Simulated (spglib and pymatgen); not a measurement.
Space group P6₃mc (No. 186); a = 4.5066 Å, b = 4.5066 Å, c = 7.4550 Å, α = 90.00°, β = 90.00°, γ = 120.00°

```csv
atom,site,symmetry,x,y,z
Yb,2a,3m.,0.0000,0.0000,0.2652
Cu,2b,3m.,0.6667,0.3333,0.4477
Sb,2b,3m.,0.6667,0.3333,0.0361
```

Task: Compute the powder pattern for Cu Kα radiation (λ = 1.54184 Å).

Result: Simulated powder pattern, Cu Kα, λ = 1.54184 Å (kinematic, ideal powder, no thermal factors, no anomalous dispersion; the 30 strongest lines at most, above 1 %, up to 2θ = 90°):

```tsv
2θ (°)	d (Å)	I/Imax (%)	hkl
22.78	3.903	11	(1 0 -1 0)
25.77	3.458	11	(1 0 -1 1)
33.24	2.696	100	(1 0 -1 2)
40.01	2.253	61	(1 1 -2 0)
43.16	2.096	12	(1 0 -1 3)
46.54	1.951	2.0	(2 0 -2 0)
48.20	1.888	2.1	(2 0 -2 1)
48.87	1.864	6.4	(0004)
52.96	1.729	27	(2 0 -2 2)
54.57	1.682	6.3	(1 0 -1 4)
60.31	1.535	4.2	(2 0 -2 3)
63.01	1.475	1.7	(2 1 -3 0)
64.38	1.447	1.8	(2 1 -3 1)
64.93	1.436	16	(1 1 -2 4)
67.21	1.393	4.9	(1 0 -1 5)
68.39	1.372	25	(2 1 -3 2)
69.78	1.348	3.0	(2 0 -2 4)
72.68	1.301	10	(3 0 -3 0)
74.85	1.268	4.3	(2 1 -3 3)
81.19	1.185	2.8	(2 0 -2 5)
81.26	1.184	4.5	(1 0 -1 6)
83.59	1.157	3.8	(2 1 -3 4)
86.35	1.127	6.6	(2 2 -4 0)
```

The structure is the DFT-relaxed one (GGA, GGA+U or r2SCAN) of Materials Project entry mp-11701. By spglib and pymatgen, symprec 0.01 Å.
